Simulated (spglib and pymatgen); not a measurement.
# Ba$_{3}$Hf$_{2}$O$_{7}$: a form to analyse

Given:

```xyz
12
Lattice="-2.0830 2.0830 10.9419 2.0830 -2.0830 10.9419 2.0830 2.0830 -10.9419" Properties=species:S:1:pos:R:3 pbc="T T T"
Ba     0.0000     0.0000    10.9419
Ba     0.0000     0.0000    15.0112
Ba     0.0000     0.0000     6.8726
Hf     0.0000     0.0000    19.7747
Hf     0.0000     0.0000     2.1092
O      0.0000     0.0000     0.0000
O      2.0830     0.0000     2.0912
O      0.0000     2.0830     8.8507
O      0.0000     2.0830     2.0912
O      2.0830     0.0000     8.8507
O      0.0000     0.0000    17.7018
O      0.0000     0.0000     4.1820
```

Task: Reduce this cell to its standard setting and name the space group.

Result: Tetragonal, point group 4/mmm, Pearson symbol tI24; the primitive cell holds 12 atoms. Sites, in one of the equivalent choices of origin:

Space group I4/mmm (No. 139); a = 4.166 Å, b = 4.166 Å, c = 21.884 Å, α = 90.00°, β = 90.00°, γ = 90.00°

| atom | site | symmetry | x | y | z |
|---|---|---|---|---|---|
| Ba | 2b | 4/mmm | 0.0000 | 0.0000 | 0.5000 |
| Ba | 4e | 4mm | 0.0000 | 0.0000 | 0.3141 |
| Hf | 4e | 4mm | 0.0000 | 0.0000 | 0.0964 |
| O | 2a | 4/mmm | 0.0000 | 0.0000 | 0.0000 |
| O | 8g | 2mm. | 0.0000 | 0.5000 | 0.0956 |
| O | 4e | 4mm | 0.0000 | 0.0000 | 0.1911 |

Structure: Materials Project mp-754128, relaxed with DFT. Analysis: spglib and pymatgen, 0.01 Å.
